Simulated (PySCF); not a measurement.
C4H9O2 (SMILES CC[OH+]C(C)=O), charge +1, singlet, geometry from GFN2-xTB. Base run: MP2/def2-SVP (PySCF).

Here is a job for PySCF.
```python
from pyscf import gto, scf, mp

mol = gto.Mole()
mol.atom = '''
    C    -2.31843446    0.28439771    1.24196440
    C    -1.45010950   -0.12525503    0.07544291
    O    -0.05452132   -0.21006140    0.51966858
    C     1.07534686   -0.01470810   -0.63901067
    C     2.36925533   -0.15519508    0.00078978
    O     0.63097104    0.15746769   -1.68995539
    H    -2.23875717   -0.42724773    2.06031546
    H    -3.35538710    0.30505176    0.91865559
    H    -2.06286145    1.28119227    1.59772560
    H    -1.70409230   -1.12088312   -0.29252617
    H    -1.51385846    0.58976437   -0.75023359
    H     0.07317367    0.40909603    1.26785919
    H     2.38272608   -0.99973253    0.68982188
    H     3.12762669   -0.29607056   -0.76999241
    H     2.62348295    0.74414236    0.56555022
'''
mol.basis = 'def2-svp'
mol.charge = 1
mol.verbose = 5
mol.build()

mf = scf.RHF(mol)
mf.kernel()

pt = mp.MP2(mf, frozen=6)
pt.kernel()
print('E(MP2) = %.10f' % pt.e_tot)
```

Each row names what was changed in the base input (with any setting that the change needs).

| change | basis functions | E (Eh) | MP2 correlation (Eh) | SCF-reference HOMO (eV) | SCF-reference HOMO-LUMO gap (eV) |
|---|---|---|---|---|---|
| base | 129 | -306.86140 | -0.92625 | -18.52 | 16.81 |
| basis = STO-3G | 39 | -302.67955 | -0.32913 | -17.36 | 18.13 |
| basis = 6-31G | 72 | -306.63520 | -0.61492 | -18.45 | 16.49 |
| basis = pcseg-0 | 72 | -305.86964 | -0.62271 | -18.57 | 16.51 |
| basis = 3-21G | 72 | -305.08616 | -0.61147 | -18.39 | 16.74 |
| basis = def2-SV(P) | 102 | -306.76666 | -0.86713 | -18.61 | 16.83 |
| basis = 6-31G* | 102 | -307.02240 | -0.86382 | -18.47 | 16.88 |
| basis = 6-31+G* | 126 | -307.03440 | -0.87163 | -18.49 | 16.10 |
| basis = pc-1 | 129 | -307.01205 | -0.93037 | -18.55 | 16.73 |
| basis = cc-pVDZ | 129 | -307.11904 | -0.92749 | -18.41 | 16.85 |
| basis = 6-31G** | 129 | -307.09549 | -0.91625 | -18.43 | 16.86 |
| basis = pcseg-1 | 129 | -307.00831 | -0.93010 | -18.55 | 16.73 |

Totals compare only among sets that treat the same electrons; sets with core potentials leave the core out.
